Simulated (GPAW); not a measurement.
# Screening of a field by 2H-HfI2 monolayer, part 2 of 2

Aim: the dipole that a field along the normal induces in 2H-HfI2 monolayer.

GPAW 26.7.0; GPAW, PAW setups; layer in a repeated cell with vacuum, relaxation of atoms and in-plane cell (the session's first sound run).

So far. Step 5 (In a field): The dipole is now -0.0424 e Å, against 1.8e-4 in the run without a field. Step 8 (Field on): The dipole is now 0.0424 e Å, against 1.8e-4 in the run without a field.

## Step 9: Field on

Level of this step: GPAW, PAW setups; slab in vacuum (GPAW).

File run.py:

```python
import json
import numpy as np
from ase import Atoms
from gpaw import GPAW, PW
from gpaw.external import ConstantElectricField

slab = Atoms(
    ['I', 'Hf', 'I'],
    positions=[
        [0.00000, 2.17711, 9.00000],
        [-0.00000, 0.00000, 10.94996],
        [0.00000, 2.17711, 12.89990]],
    cell=[[3.77086, -0.0, 0.0], [-1.88543, 3.26565, 0.0], [0.0, 0.0, 21.8999]],
    pbc=[True, True, False])

slab.calc = GPAW(mode=PW(400), xc='PBE', kpts={'size': (9, 9, 1), 'gamma': True},
                 occupations={'name': 'fermi-dirac', 'width': 0.05}, nbands='160%',
                 convergence={'density': 1e-05}, maxiter=200,
                 poissonsolver={'dipolelayer': 'xy'},
                 external=ConstantElectricField(0.2, [0, 0, 1]),
                 symmetry={'tolerance': 1e-3}, txt='slab.txt')
result = {}
energy = slab.get_potential_energy()
fermi = slab.calc.get_fermi_level()
v = slab.calc.get_electrostatic_potential().mean((0, 1)) - fermi
n = slab.calc.get_pseudo_density().mean((0, 1))
L = slab.cell[2, 2]
z = np.arange(len(v)) * L / len(v)
low, high = slab.positions[:, 2].min(), slab.positions[:, 2].max()
below, above = np.interp([low - 6.8, high + 6.8], z, v)
slopes = [np.interp(x, z, np.gradient(v, z)) for x in (low - 6.8, high + 6.8)]
eps = np.array([[slab.calc.get_eigenvalues(k, s) for k in range(len(slab.calc.get_ibz_k_points()))]
                for s in range(slab.calc.get_number_of_spins())]) - fermi
top, bottom = eps[eps < 0].max(), eps[eps > 0].min()
dipole = slab.get_dipole_moment()[2]
print(f'energy {energy:.4f} eV, Fermi level {fermi:.4f} eV, dipole {dipole:.5f} e A')
print(f'potential 6.8 A off the faces, from the Fermi level: lower {below:.4f} eV, upper {above:.4f} eV')
print(f'slope of the potential there: lower {slopes[0]:.5f}, upper {slopes[1]:.5f} eV/A')
print(f'nearest levels on the mesh: {top:.4f} and {bottom:.4f} eV')
print('magnetic moment', round(slab.get_magnetic_moment(), 3))
result.update(energy=energy, fermi=fermi, dipole=dipole, below=below, above=above, slopes=slopes, edges=[top, bottom],
              z=z.tolist(), v=v.tolist(), n=n.tolist(), positions=slab.positions.tolist(),
              forces=slab.get_forces(apply_constraint=False).tolist(), moments=slab.get_magnetic_moments().tolist())
json.dump(result, open('result.json', 'w'))
```

Launch:

```bash
$ OMP_NUM_THREADS=1 OPENBLAS_NUM_THREADS=1 python run.py
```

What it wrote:

```text
energy -12.5048 eV, Fermi level 0.8694 eV, dipole 0.08492 e A
potential 6.8 A off the faces, from the Fermi level: lower 3.4868 eV, upper 2.2384 eV
slope of the potential there: lower -0.00005, upper 0.00005 eV/A
nearest levels on the mesh: -0.3633 and 0.4389 eV
magnetic moment 0.0
```

Elapsed: 65 s, on 1 thread of AMD EPYC 7B13 (Zen 3), shared host; peak memory 0.3 GiB.

The dipole is now 0.0849 e Å, against 1.8e-4 in the run without a field.

## Step 10: In a field

run.py, as its differences from that of step 9:

```diff
@@ -19,3 +19,3 @@
                  poissonsolver={'dipolelayer': 'xy'},
-                 external=ConstantElectricField(0.2, [0, 0, 1]),
+                 external=ConstantElectricField(0.3, [0, 0, 1]),
                  symmetry={'tolerance': 1e-3}, txt='slab.txt')
```

What it wrote:

```text
energy -12.5155 eV, Fermi level 0.8626 eV, dipole 0.12754 e A
potential 6.8 A off the faces, from the Fermi level: lower 3.8092 eV, upper 1.9344 eV
slope of the potential there: lower -0.00007, upper 0.00005 eV/A
nearest levels on the mesh: -0.3612 and 0.4366 eV
magnetic moment 0.0
```

It took 65 s on 1 thread; peak memory 0.3 GiB.

The electrostatic potential energy of an electron (without an applied field's), less the Fermi level, planar mean by z:

```tsv
z (Å)	electrostatic potential energy of an electron (without an applied field's), less the Fermi level, planar mean (eV)
0	2.87
1	3.81
2	3.81
3	3.81
4	3.81
5	3.81
6	3.79
7	3.59
8	0.361
9	-19.8
10	-4.26
11	-16.4
12	-4.92
13	-20.2
14	-0.422
15	1.82
16	1.93
17	1.93
18	1.93
19	1.93
20	1.94
21	1.93
```

The dipole is now 0.128 e Å, against 1.8e-4 in the run without a field.

## Step 11: The series

The members are put on one axis.

This step: induced dipole against applied field (GPAW 26.7.0).

Table of dipole along the normal by field:

```tsv
field (V/Å)	dipole along the normal (e·Å)
-0.200	-0.0849
-0.100	-0.0424
-0.050	-0.0212
0.000	1.8e-4
0.050	0.0212
0.100	0.0424
0.200	0.0849
0.300	0.128
```

## Step 12: A changed run

One more run, with changed settings.

This step: GPAW, PAW setups; slab in vacuum (GPAW 26.7.0).

run.py, as its differences from that of step 10:

```diff
@@ -4,3 +4,2 @@
 from gpaw import GPAW, PW
-from gpaw.external import ConstantElectricField
 
@@ -16,6 +15,5 @@
 slab.calc = GPAW(mode=PW(400), xc='PBE', kpts={'size': (9, 9, 1), 'gamma': True},
-                 occupations={'name': 'fermi-dirac', 'width': 0.05}, nbands='160%',
-                 convergence={'density': 1e-05}, maxiter=200,
+                 occupations={'name': 'fermi-dirac', 'width': 0.05}, nbands='80%',
+                 convergence={'density': 1e-05}, maxiter=75,
                  poissonsolver={'dipolelayer': 'xy'},
-                 external=ConstantElectricField(0.3, [0, 0, 1]),
                  symmetry={'tolerance': 1e-3}, txt='slab.txt')
```

What it wrote:

```text
ValueError: Too few bands!  Electrons: 26.0, bands: 80%
```

It took 0.92 s on 1 thread; peak memory 0.11 GiB.

The run ended with an error.

The program's message: “ValueError: Too few bands! Electrons: 26.0, bands: 80%”

The change that led to it: nbands = "80 % of the filled bands".

## Step 13: Outcome

```
work function, both faces (Fermi level placed in the gap by the smearing)        : 2.86 eV
ionisation energy from the upper face (highest filled level on the mesh)         : 3.22 eV
electron affinity from the upper face (lowest empty Kohn-Sham level on the mesh) : 2.41 eV
dipole along the normal                                                          : 1.8e-4 e Å, near the numerical noise
induced dipole per field                                                         : 0.425 e Å per V/Å
out-of-plane polarisability per area, α/(ε0 A)                                   : 6.24 Å
```

The field induces 0.425 e Å per V/Å, a polarisable thickness α/(ε0 A) of 6.24 Å beside 3.90 Å between the outermost nuclei. A perfect conductor would give the distance between its two image planes; a dielectric of thickness t gives t(1 - 1/ε). The levels nearest the Fermi level on the mesh lie 0.805 eV apart, so the slab is gapped there: the smearing puts the Fermi level inside the gap, and from either face the ionisation energy is the work function plus 0.36 eV. Both are Kohn-Sham levels on the mesh, and semilocal gaps are too small, so the affinity tends to come out too large and the ionisation energy too small. The induced dipole is linear in the field over this range. The starting lattice was a guess from atomic radii; the relaxation moved it by -7 %. With elements this heavy, spin-orbit coupling can move band edges by tenths of an eV. The layer's cell and atoms come from the relaxation; spin-orbit coupling and temperature are left out.

[Logs are printed without paths, hosts, clocks, repeated set-up lines and the standing remarks that a program may print on its own settings, such as how far it seeks lower states.]

[Hosts, paths, dates, database ids (printed as entryN), source tags and the programs' standing remarks are cut or masked in the printed files.]
